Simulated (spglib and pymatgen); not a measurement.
Simulated powder pattern, Cu Kα1, λ = 1.54056 Å (kinematic, ideal powder, no thermal factors, no anomalous dispersion; the 14 strongest lines at most, above 1 %, up to 2θ = 90°):

```csv
2θ (°),I/Imax (%)
23.70,17
28.54,74
28.80,100
29.34,28
32.61,32
34.63,18
36.39,16
45.20,13
47.22,17
49.66,24
51.44,15
54.37,14
55.87,14
58.10,14
```

Task: To which candidate does the pattern belong?
A. Ta2NiO6, P4₂/mnm (No. 136), a = b = 4.7301 Å, c = 9.0947 Å, α = β = γ = 90.00°
B. Tb3TaO7, C222₁ (No. 20), a = 7.5263 Å, b = 10.5265 Å, c = 7.4598 Å, α = β = γ = 90.00°
C. NdTaO4, P2₁/c (No. 14), a = 7.6163 Å, b = 5.4879 Å, c = 7.7193 Å, α = γ = 90.00°, β = 99.90°
D. NdTa3O9, P2₁/m (No. 11), a = 5.4056 Å, b = 7.5504 Å, c = 8.2225 Å, α = γ = 90.00°, β = 92.40°

Result: C, NdTaO4, P2₁/c (No. 14), a = 7.6163 Å, b = 5.4879 Å, c = 7.7193 Å, α = γ = 90.00°, β = 99.90°

Other candidates: Ta2NiO6, DFT-relaxed, Materials Project mp-32308; Tb3TaO7, DFT-relaxed, Materials Project mp-1101314; NdTa3O9, DFT-relaxed, Materials Project mp-28653.

Structure: Materials Project mp-18433, relaxed with DFT. (spglib and pymatgen; tolerance 0.01 Å.)
